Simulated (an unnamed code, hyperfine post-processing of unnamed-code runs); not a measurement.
# From spin density to shift: 7Li in LiMnPH2O5

A spin-polarised calculation (DFT, PBEsol+U, plane-wave PAW, default files (PAW set soft_2), collinear spin, scalar-relativistic; the unnamed code) with all Mn moments parallel (S = 2.5 each) puts a spin density ρ↑ − ρ↓ of 0.001313 e/Å³, counted along the moments, at one Li nucleus (1 Mn through links of 109° (1)). Take g = 2, spin-only moments and Θ = 0 K (a pure Curie law); γ/2π of 7Li is 16.5483 MHz/T.

**Task.** Find the contact field, the hyperfine constant and the contact shift at 298 K and 250 K, supposing that the crystal is a paramagnet with these local moments at both.

1. A spin density ρ_s carries a moment density μB ρ_s, and the contact field is B_c = (2μ₀/3) μB ρ_s. For 1 e/Å³ that is 7.769 T, so B_c = 0.0102 T.

2. With H = A S·I summed over the ions, A = γB_c/(2πS) = 16.5483 × 0.0102 / 2.5 = 0.0675 MHz.

3. In a field B0 the paramagnet reaches only a fraction of saturation, M/M_sat = g μB (S + 1) B0 / [3 k_B (T − Θ)]. At 298 K this is 5.2595e-03 per tesla, or 2.47 % at 4.7 T.

4. The shift is that fraction of B_c over B0, so B0 drops out: δ = 0.0102 × 5.2595e-03 × 10⁶ = 54 ppm at 298 K.

5. At 250 K it scales by (298 − Θ)/(250 − Θ) = 1.192, to 64 ppm.

6. The sign says that the spin at the nucleus is parallel to the Mn moments, as where half-filled orbitals delocalise onto the site. Over this level and the 2 others of the session's ladder with the same moment and an open gap (any hybrids aside), the field runs from 0.00818 to 0.0177 T. Spin flips in this cell gave a rough Θ of -55 K, not relied on, which would scale the first shift by 0.84. Orbital and pseudocontact parts are not included.

Wall times in the study that this comes from, which may hold more runs than are used here (unnamed code, LiMnPH2O5, 20 atoms), all on 4 threads of Intel Xeon 6975P-C (Granite Rapids), shared host:

| run | level | k-mesh | cutoff | runs | wall time |
| --- | --- | --- | --- | --- | --- |
| relaxation of atoms and fields at the nuclei | PBEsol+U, spin-polarised | 4×4×3 | 420 eV | 1 | 59 s |
| SCF and fields at the nuclei | PBEsol+U, spin-polarised | 5×4×3 | 420 eV | 2 | 19 to 21 s each |
| SCF and fields at the nuclei | PBEsol, spin-polarised | 5×4×3 | 420 eV | 1 | 20 s |
| SCF and fields at the nuclei | r2SCAN, spin-polarised | 5×4×3 | 500 eV | 1 | 35 s |

[Hosts, paths, dates, database ids (printed as entryN), source tags and the programs' standing remarks are cut or masked in the printed files.]
